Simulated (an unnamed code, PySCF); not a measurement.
Constitutional and geometric isomers with formula C2H2O2. All species are isolated molecules in the gas phase. One relaxed conformer stands for each flexible species; it need not be the lowest. Strings in code marks are SMILES.

Quantity: electronic energy of isomers of C2H2O2 relative to `O=CC=O` (O–C–C–O torsion 180°), in kcal/mol.

Level 1: B3LYP-D3(BJ)/def2-TZVP (PySCF)
Level 2: PBE-D3(BJ)/def2-TZVP // B3LYP-D3(BJ)/def2-TZVP (PySCF)
Level 3: r2SCAN/cc-pVTZ // B3LYP-D3(BJ)/def2-TZVP (unnamed code)
Level 4: HF/STO-3G // B3LYP-D3(BJ)/def2-TZVP (PySCF)

```json
[
 {"species": "`O=C=CO`", "level 1": "13.7", "level 2": "11.5", "level 3": "11.5", "level 4": "21.5"},
 {"species": "`O=C1CO1`", "level 1": "9.33", "level 2": "3.30", "level 3": "3.43", "level 4": "8.04"}
]
```
